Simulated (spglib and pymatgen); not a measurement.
Film: BaGdCuS3, Cmcm (No. 63), a = 4.0507 Å, b = 13.5768 Å, c = 10.3702 Å, α = β = γ = 90.00°.

Substrate: Pt, Fm-3m (No. 225), a = b = c = 3.9432 Å, α = β = γ = 90.00°; face (110).

Q: How well do low-index faces of BaGdCuS3 match Pt (110)? Give a small common cell within about 3 % in length and 1 % in angle.

A: Several could match; the one computed here: lattice matching after Zur and McGill, cells up to 250 Å², about 3 % in length and 1 % in angle, strain as put on the film; geometry alone, chemistry at the interface ignored.

```
film face  film meshes  substrate meshes  area (Å²)  side 1 (Å)  side 2 (Å)  angle (°)  strain 1 (%)  strain 2 (%)
---------  -----------  ----------------  ---------  ----------  ----------  ---------  ------------  ------------
(100)             none                 –          –           –           –          –             –             –
(010)                3                11      120.9        3.94       30.67       90.0          -2.7          -1.4
(001)                2                 5       55.0        3.94       13.94       90.0          -2.7          +2.7
(110)             none                 –          –           –           –          –             –             –
```

Pt: Coordinates from mp-126 of the Materials Project (computed, not measured).

Coordinates from mp-1102297 of the Materials Project (computed, not measured). By spglib and pymatgen, symprec 0.01 Å.
